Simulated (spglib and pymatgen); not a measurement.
Simulated powder pattern, Co Kα, λ = 1.79026 Å (kinematic, ideal powder, no thermal factors, no anomalous dispersion; the 14 strongest lines at most, above 1 %, up to 2θ = 90°):

| 2θ (°) | I/Imax (%) |
|---|---|
| 39.19 | 25 |
| 42.05 | 38 |
| 42.22 | 74 |
| 42.91 | 26 |
| 49.02 | 56 |
| 49.22 | 28 |
| 49.29 | 51 |
| 49.44 | 100 |
| 49.78 | 41 |
| 50.30 | 59 |
| 55.56 | 90 |
| 55.75 | 44 |
| 56.45 | 21 |
| 82.22 | 23 |

**Question.** Which structure gives this pattern?
A. Zr(GaFe)6, Immm (No. 71), a = 4.9901 Å, b = 8.4245 Å, c = 8.5973 Å, α = β = γ = 90.00°
B. Zr(TiGa2)2, I4/mmm (No. 139), a = b = 6.5241 Å, c = 5.4431 Å, α = β = γ = 90.00°
C. Zr2GaFe3, P6₃/mmc (No. 194), a = b = 5.0321 Å, c = 8.2109 Å, α = β = 90.00°, γ = 120.00°
D. ZrScFe4, F-43m (No. 216), a = b = c = 7.0649 Å, α = β = γ = 90.00°

**Answer.** A, Zr(GaFe)6, Immm (No. 71), a = 4.9901 Å, b = 8.4245 Å, c = 8.5973 Å, α = β = γ = 90.00°

Other candidates: ZrScFe4, DFT-relaxed, Materials Project mp-1215207; Zr(TiGa2)2, DFT-relaxed, Materials Project mp-1025304; Zr2GaFe3, DFT-relaxed, Materials Project mp-1102059.

The structure is the DFT-relaxed one (GGA, GGA+U or r2SCAN) of Materials Project entry mp-1103910. By spglib and pymatgen, symprec 0.01 Å.
